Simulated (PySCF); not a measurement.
C$_{4}$H$_{12}$NSi, charge -1, singlet, at a GFN2-xTB geometry (a state made from the parent by changing its charge) (in this run its highest filled SCF level lies above zero, so its values depend strongly on the basis, on diffuse functions most of all); CASSCF(2,4)/STO-3G run with PySCF.

Input for PySCF:
```python
from pyscf import gto, scf, mcscf, mp
import numpy

mol = gto.Mole()
mol.atom = '''
    C     2.476969   -0.157201    0.376203
    N     1.147002   -0.326161    0.869566
    Si   -0.244926   -0.012240    0.038908
    C    -0.612048    1.796056   -0.586863
    C    -1.724913   -0.407961    1.182487
    C    -0.642824   -1.000505   -1.592629
    H     2.722483    0.883925    0.090300
    H     2.710823   -0.778382   -0.510069
    H     3.190600   -0.446664    1.163790
    H    -1.598240    1.927390   -1.031322
    H     0.123432    2.096375   -1.332850
    H    -0.531099    2.501004    0.239041
    H    -1.707064    0.212814    2.072236
    H    -2.674010   -0.238395    0.678655
    H    -1.701750   -1.443639    1.504885
    H     0.093331   -0.773603   -2.363476
    H    -0.584428   -2.071433   -1.404657
    H    -1.627238   -0.797243   -2.013391
'''
mol.basis = 'sto-3g'
mol.charge = -1
mol.spin = 0
mol.verbose = 4
mol.build()

mf = scf.RHF(mol)
mf.kernel()
mc = mcscf.CASSCF(mf, 4, 2)
mc.fix_spin_(ss=0.0)
noons, natorbs = mcscf.addons.make_natural_orbitals(mp.MP2(mf).run())
mc.kernel(natorbs)
occ = numpy.linalg.eigvalsh(mc.fcisolver.make_rdm1(mc.ci, mc.ncas, mc.nelecas))[::-1]
ss = mc.fcisolver.spin_square(mc.ci, mc.ncas, mc.nelecas)[0]
print('natural occupations', occ.round(4), ' <S^2>', round(ss, 4))
```

**Question.** Write the output that PySCF gives for this input, abridged.

**Answer.** 
```
PySCF version 2.14.0

[INPUT] verbose = 4
[INPUT] num. atoms = 18
[INPUT] num. electrons = 58
[INPUT] charge = -1
[INPUT] spin (= nelec alpha-beta = 2S) = 0
[INPUT] symmetry False subgroup None
[INPUT] Mole.unit = angstrom
[INPUT] Symbol           X                Y                Z      unit          X                Y                Z       unit  Magmom
[INPUT]  1 C      2.476969000000  -0.157201000000   0.376203000000 AA    4.680793029038  -0.297066836508   0.710920637240 Bohr   0.0
[INPUT]  2 N      1.147002000000  -0.326161000000   0.869566000000 AA    2.167519644328  -0.616354962514   1.643241587234 Bohr   0.0
[INPUT]  3 Si    -0.244926000000  -0.012240000000   0.038908000000 AA   -0.462843060785  -0.023130247765   0.073525464055 Bohr   0.0
[INPUT]  4 C     -0.612048000000   1.796056000000  -0.586863000000 AA   -1.156603095088   3.394053944382  -1.109010342641 Bohr   0.0
[INPUT]  5 C     -1.724913000000  -0.407961000000   1.182487000000 AA   -3.259613158702  -0.770934559504   2.234576575859 Bohr   0.0
[INPUT]  6 C     -0.642824000000  -1.000505000000  -1.592629000000 AA   -1.214761306297  -1.890680436258  -3.009632628040 Bohr   0.0
[INPUT]  7 H      2.722483000000   0.883925000000   0.090300000000 AA    5.144747248784   1.670376164656   0.170642269048 Bohr   0.0
[INPUT]  8 H      2.710823000000  -0.778382000000  -0.510069000000 AA    5.122713042172  -1.470928800291  -0.963890714631 Bohr   0.0
[INPUT]  9 H      3.190600000000  -0.446664000000   1.163790000000 AA    6.029360173037  -0.844072629703   2.199244366508 Bohr   0.0
[INPUT] 10 H     -1.598240000000   1.927390000000  -1.031322000000 AA   -3.020235881325   3.642239235225  -1.948916126239 Bohr   0.0
[INPUT] 11 H      0.123432000000   2.096375000000  -1.332850000000 AA    0.233252675007   3.961574604385  -2.518721465127 Bohr   0.0
[INPUT] 12 H     -0.531099000000   2.501004000000   0.239041000000 AA   -1.003631655030   4.726212596442   0.451722022542 Bohr   0.0
[INPUT] 13 H     -1.707064000000   0.212814000000   2.072236000000 AA   -3.225883437105   0.402160175473   3.915958505464 Bohr   0.0
[INPUT] 14 H     -2.674010000000  -0.238395000000   0.678655000000 AA   -5.053146554348  -0.450501259466   1.282472083067 Bohr   0.0
[INPUT] 15 H     -1.701750000000  -1.443639000000   1.504885000000 AA   -3.215841432479  -2.728082332741   2.843820498966 Bohr   0.0
[INPUT] 16 H      0.093331000000  -0.773603000000  -2.363476000000 AA    0.176370028932  -1.461897799142  -4.466322341983 Bohr   0.0
[INPUT] 17 H     -0.584428000000  -2.071433000000  -1.404657000000 AA   -1.104408859527  -3.914441055386  -2.654417028953 Bohr   0.0
[INPUT] 18 H     -1.627238000000  -0.797243000000  -2.013391000000 AA   -3.075034159485  -1.506570924727  -3.804757571664 Bohr   0.0

nuclear repulsion = 310.552638326922
number of shells = 32
number of NR pGTOs = 138
number of NR cGTOs = 46
basis = sto-3g
ecp = {}

******** <class 'pyscf.scf.hf.RHF'> ********
method = RHF
initial guess = minao
damping factor = 0
level_shift factor = 0
DIIS = <class 'pyscf.scf.diis.CDIIS'>
diis_start_cycle = 1
diis_space = 8
diis_damp = 0
SCF conv_tol = 1e-09
SCF conv_tol_grad = None
SCF max_cycles = 50
direct_scf = True
direct_scf_tol = 1e-13
Set gradient conv threshold to 3.16228e-05
Initial guess from minao.
init E= -496.262467248248
  HOMO = -0.191467805512885  LUMO = 0.286364688215257  gap/eV = 13.00248
cycle= 1 E= -495.644087808686  delta_E= 0.618  |g|= 0.633  |ddm|= 4.88
  HOMO = 0.274960178795211  LUMO = 0.758615374704986  gap/eV = 13.16093
cycle= 2 E= -495.776401445346  delta_E= -0.132  |g|= 0.238  |ddm|= 1.34
  HOMO = 0.0816771143487007  LUMO = 0.731342149638833  gap/eV = 17.67829
cycle= 3 E= -495.795962983687  delta_E= -0.0196  |g|= 0.0473  |ddm|= 0.458
  HOMO = 0.0761781213795591  LUMO = 0.713103261769021  gap/eV = 17.33162
cycle= 4 E= -495.79693963644  delta_E= -0.000977  |g|= 0.0105  |ddm|= 0.0871
  HOMO = 0.0758018692048315  LUMO = 0.717135113250234  gap/eV = 17.45157
cycle= 5 E= -495.797020078719  delta_E= -8.04e-05  |g|= 0.00294  |ddm|= 0.0319
  HOMO = 0.0759926938255311  LUMO = 0.717650114128007  gap/eV = 17.46039
cycle= 6 E= -495.7970280014  delta_E= -7.92e-06  |g|= 0.000889  |ddm|= 0.0109
  HOMO = 0.0756099277278426  LUMO = 0.717596937751543  gap/eV = 17.46936
cycle= 7 E= -495.79702893631  delta_E= -9.35e-07  |g|= 0.000204  |ddm|= 0.00474
  HOMO = 0.0755521276469191  LUMO = 0.717595193803672  gap/eV = 17.47088
cycle= 8 E= -495.797028984005  delta_E= -4.77e-08  |g|= 4.37e-05  |ddm|= 0.00113
  HOMO = 0.0755497612812737  LUMO = 0.717603723670608  gap/eV = 17.47118
cycle= 9 E= -495.797028985652  delta_E= -1.65e-09  |g|= 8.01e-06  |ddm|= 0.000204
  HOMO = 0.0755481015742232  LUMO = 0.717603030926428  gap/eV = 17.47120
cycle= 10 E= -495.797028985685  delta_E= -3.23e-11  |g|= 1.59e-06  |ddm|= 2.11e-05
  HOMO = 0.0755481912630258  LUMO = 0.717603448426908  gap/eV = 17.47121
Extra cycle  E= -495.797028985687  delta_E= -2.39e-12  |g|= 5.19e-07  |ddm|= 3.35e-06
converged SCF energy = -495.797028985687

******** <class 'pyscf.mp.mp2.RMP2'> ********
nocc = 29, nmo = 46
E(RMP2) = -496.092031730373  E_corr = -0.295002744686197
E(SCS-RMP2) = -496.119008356751  E_corr = -0.321979371063702
E_corr(same-spin) = -0.0369506798766167
E_corr(oppo-spin) = -0.258052064809581

******** <class 'pyscf.mcscf.mc1step.CASSCF'> ********
CAS (1e+1e, 4o), ncore = 28, nvir = 14
max_cycle_macro = 50
max_cycle_micro = 4
conv_tol = 1e-07
conv_tol_grad = None
orbital rotation max_stepsize = 0.02
orbital rotation threshold for CI restart = 0.01
augmented hessian ah_max_cycle = 30
augmented hessian ah_conv_tol = 1e-12
augmented hessian ah_linear dependence = 1e-14
augmented hessian ah_level shift = 1e-08
augmented hessian ah_start_tol = 2.5
augmented hessian ah_start_cycle = 3
augmented hessian ah_grad_trust_region = 3
kf_trust_region = 3
kf_interval = 4
ci_response_space = 4
ci_grad_trust_region = 3
with_dep4 0
natorb = False
canonicalization = True
sorting_mo_energy = False
ao2mo_level = 2
internal_rotation = False
******** <class 'pyscf.fci.addons.SpinPenaltyFCISolver'> ********
max. cycles = 50
conv_tol = 1e-08
davidson only = True
linear dependence = 1e-12
level shift = 0.001
max iter space = 12
nroots = 1
pspace_size = 400
spin = None
CASCI E = -495.804459289791  S^2 = 0.0000000
Set conv_tol_grad to 0.000316228
macro iter   1 ( 21 JK    4 micro), CASSCF E = -495.809261585116  dE = -4.80229532e-03  S^2 = 0.0000000
               |grad[o]|=0.0185  |grad[c]|=0.0237  |ddm|=0.0128  |maxRot[o]|=0.252
macro iter   2 ( 21 JK    4 micro), CASSCF E = -495.811324353309  dE = -2.06276819e-03  S^2 = 0.0000000
               |grad[o]|=0.011  |grad[c]|=0.00803  |ddm|=0.00784  |maxRot[o]|=0.263
macro iter   3 ( 19 JK    4 micro), CASSCF E = -495.811668249587  dE = -3.43896278e-04  S^2 = 0.0000000
               |grad[o]|=0.00427  |grad[c]|=0.00438  |ddm|=0.00475  |maxRot[o]|=0.239
macro iter   4 (  9 JK    3 micro), CASSCF E = -495.811714278635  dE = -4.60290480e-05  S^2 = 0.0000000
               |grad[o]|=0.00147  |grad[c]|=0.000727  |ddm|=0.000692  |maxRot[o]|=0.0222
macro iter   5 (  6 JK    2 micro), CASSCF E = -495.811715183518  dE = -9.04882540e-07  S^2 = 0.0000000
               |grad[o]|=0.000192  |grad[c]|=9.74e-05  |ddm|=0.000308  |maxRot[o]|=0.00467
macro iter   6 (  3 JK    1 micro), CASSCF E = -495.811715198952  dE = -1.54348641e-08  S^2 = 0.0000000
               |grad[o]|=5.57e-05  |grad[c]|=7.02e-05  |ddm|=5.65e-05  |maxRot[o]|=0.000492
1-step CASSCF converged in   6 macro ( 79 JK  18 micro) steps
CASSCF canonicalization
Density matrix diagonal elements [1.97642141e+00 2.26846407e-02 2.42992629e-04 6.50960455e-04]
CASSCF energy = -495.811715198952
CASCI E = -495.811715198952  E(CI) = -0.858450978188330  S^2 = 0.0000000
natural occupations [1.9766e+00 2.2600e-02 6.0000e-04 2.0000e-04]  <S^2> 0.0
```
